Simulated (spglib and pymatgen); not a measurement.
## Ca6MnN5: one structure

Ca6MnN5: hexagonal, a = 6.2058 Å, b = 6.2058 Å, c = 12.2952 Å, α = 90.00°, β = 90.00°, γ = 120.00°.

Compute d for (-2 3 2) and (012) and their interplanar angle.

d(-2 3 2) = 1.929 Å, d(012) = 4.046 Å, angle between normals 41.7°; both lie in the zone [2 2 -1].

Compute d for (3 -2 0) and (3 0 -2) and their interplanar angle.

d(3 -2 0) = 2.031 Å, d(3 0 -2) = 1.720 Å, angle between normals 43.5°; both lie in the zone [233].

Give the spacings of the planes (3 -1 0) and (201) and the angle between them.

d(3 -1 0) = 2.031 Å, d(201) = 2.625 Å, angle between normals 22.6°; both lie in the zone [-1 -3 2].

Coordinates from mp-17577 of the Materials Project (computed, not measured). (spglib and pymatgen; tolerance 0.01 Å.)
